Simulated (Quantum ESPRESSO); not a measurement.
Input and output of a self-consistent single point for Te2Mo (P6_3/mmc, 6 atoms in the cell) (Quantum ESPRESSO).

Method: PBEsol, PSlibrary PAW (PBE) pseudopotentials (plane waves; Quantum ESPRESSO).

```xyz
6
Lattice="3.5011 0.0000 0.0000 -1.7506 3.0321 0.0000 0.0000 0.0000 14.3827" Properties=species:S:1:pos:R:3 pbc="T T T"
Te     0.0000     2.0214     9.0297
Te     1.7506     1.0107     5.3529
Te     1.7506     1.0107     1.8384
Te     0.0000     2.0214    12.5443
Mo     0.0000     2.0214     3.5957
Mo     1.7506     1.0107    10.7870
```

Reference input (self-consistent single point, DFT, PBE, plane waves, PSlibrary PAW (PBE) pseudopotentials): ecutwfc = 55 Ry; ecutrho = 330 Ry; occupations = fixed; potentials = {Te: Te.pbe-n-kjpaw_psl.1.0.0.UPF, Mo: Mo.pbe-spn-kjpaw_psl.1.0.0.UPF}; K_POINTS = automatic 6 6 2 0 0 0; nbnd = 28; conv_thr = 1e-10 Ry; mixing_beta = 0.7. This run's input differs from it in these lines:

```diff
@@ -17,2 +17,3 @@
    nbnd = 28,
+   input_dft = 'pbesol',
 /
```

Output (repeated stretches shortened):

```
     Self-consistent Calculation

     iteration #  1     ecut=    55.00 Ry     beta= 0.70

---- Real-time Memory Report at c_bands before calling an iterative solver
           381 MiB given to the printing process from OS
           117 MiB allocation reported by mallinfo(arena+hblkhd)
------------------

     negative rho (up, down):  8.264E-05 0.000E+00

     total energy              =   -2146.08717455 Ry
     estimated scf accuracy    <       1.00768677 Ry

     iteration #  2     ecut=    55.00 Ry     beta= 0.70

---- Real-time Memory Report at c_bands before calling an iterative solver
   [... lines left out ...]

---- Real-time Memory Report at c_bands before calling an iterative solver
           467 MiB given to the printing process from OS
           168 MiB allocation reported by mallinfo(arena+hblkhd)
------------------

     total energy              =   -2146.80561645 Ry
     estimated scf accuracy    <          4.1E-10 Ry

     iteration # 17     ecut=    55.00 Ry     beta= 0.70

---- Real-time Memory Report at c_bands before calling an iterative solver
           467 MiB given to the printing process from OS
           168 MiB allocation reported by mallinfo(arena+hblkhd)
------------------
     End of self-consistent calculation

     highest occupied, lowest unoccupied level (ev):     9.5429   10.4992

!    total energy              =   -2146.80561645 Ry
     estimated scf accuracy    <          1.1E-12 Ry

      -> PAW hartree energy AE =     208.91469714 Ry
      -> PAW hartree energy PS =    -207.87862487 Ry
      -> PAW xc energy AE      =   -1862.70895144 Ry
      -> PAW xc energy PS      =      98.54921930 Ry
      -> total E_H with PAW    =     128.31541153 Ry
      -> total E_XC with PAW   =   -1868.93751886 Ry

     convergence has been achieved in  17 iterations

     Forces acting on atoms (cartesian axes, Ry/au):

     atom    1 type  1   force =     0.00000000   -0.00000000   -0.03054587
     atom    2 type  1   force =    -0.00000000   -0.00000000    0.03054587
   [... lines left out ...]

     Total force =     0.061092     Total SCF correction =     0.000001

          total   stress  (Ry/bohr**3)                   (kbar)     P=       27.12
   0.00011587  -0.00000000   0.00000000           17.05       -0.00        0.00
  -0.00000000   0.00011587   0.00000000           -0.00       17.05        0.00
   0.00000000   0.00000000   0.00032123            0.00        0.00       47.25

   JOB DONE.
```

The run converged in 17 iterations. Against the reference run the pressure goes from 6.54 to 2.71 GPa, the largest force goes from 1.087 to 0.785 eV/Å and the gap on the mesh goes from 0.968 to 0.956 eV.

The starting cell comes from a database of computed structures (which also holds hypothetical and non-ambient phases and stackings), without a prior relaxation at this level. Its lattice was rescaled by a random factor within 2.5 % of one. Spin-orbit coupling is off.

Cost on one core of a shared machine: roughly 3 min.
